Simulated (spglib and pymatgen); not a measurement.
# Te2WCl6 in P2₁/c

Space group P2₁/c (No. 14); a = 6.9794 Å, b = 13.3152 Å, c = 13.0338 Å, α = γ = 90.00°, β = 95.48°

```json
[
 {"atom": "Te", "site": "4e", "symmetry": "1", "x": "0.1611", "y": "0.0463", "z": "0.1212"},
 {"atom": "Te", "site": "4e", "symmetry": "1", "x": "0.1434", "y": "0.8744", "z": "0.0031"},
 {"atom": "W", "site": "4e", "symmetry": "1", "x": "0.3572", "y": "0.3656", "z": "0.1692"},
 {"atom": "Cl", "site": "4e", "symmetry": "1", "x": "0.5324", "y": "0.2209", "z": "0.2170"},
 {"atom": "Cl", "site": "4e", "symmetry": "1", "x": "0.6359", "y": "0.4467", "z": "0.1335"},
 {"atom": "Cl", "site": "4e", "symmetry": "1", "x": "0.0781", "y": "0.2758", "z": "0.2092"},
 {"atom": "Cl", "site": "4e", "symmetry": "1", "x": "0.4119", "y": "0.4203", "z": "0.3433"},
 {"atom": "Cl", "site": "4e", "symmetry": "1", "x": "0.3046", "y": "0.3104", "z": "0.0014"},
 {"atom": "Cl", "site": "4e", "symmetry": "1", "x": "0.1723", "y": "0.5065", "z": "0.1339"}
]
```

List all atoms of the conventional cell.

36 atoms, in fractional coordinates:

```tsv
atom	x	y	z
Te	0.1611	0.0463	0.1212
Te	0.1611	0.4537	0.6212
Te	0.8389	0.5463	0.3788
Te	0.8389	0.9537	0.8788
Te	0.1434	0.6256	0.5031
Te	0.1434	0.8744	0.0031
Te	0.8566	0.1256	0.9969
Te	0.8566	0.3744	0.4969
W	0.3572	0.1344	0.6692
W	0.3572	0.3656	0.1692
W	0.6428	0.6344	0.8308
W	0.6428	0.8656	0.3308
Cl	0.4676	0.7209	0.2830
Cl	0.4676	0.7791	0.7830
Cl	0.5324	0.2209	0.2170
Cl	0.5324	0.2791	0.7170
Cl	0.3641	0.5533	0.8665
Cl	0.3641	0.9467	0.3665
Cl	0.6359	0.0533	0.6335
Cl	0.6359	0.4467	0.1335
Cl	0.0781	0.2242	0.7092
Cl	0.0781	0.2758	0.2092
Cl	0.9219	0.7242	0.7908
Cl	0.9219	0.7758	0.2908
Cl	0.4119	0.0797	0.8433
Cl	0.4119	0.4203	0.3433
Cl	0.5881	0.5797	0.6567
Cl	0.5881	0.9203	0.1567
Cl	0.3046	0.1896	0.5014
Cl	0.3046	0.3104	0.0014
Cl	0.6954	0.6896	0.9986
Cl	0.6954	0.8104	0.4986
Cl	0.1723	0.5065	0.1339
Cl	0.1723	0.9935	0.6339
Cl	0.8277	0.0065	0.3661
Cl	0.8277	0.4935	0.8661
```

The structure is the DFT-relaxed one (GGA, GGA+U or r2SCAN) of Materials Project entry mp-662513. By spglib and pymatgen, symprec 0.01 Å.
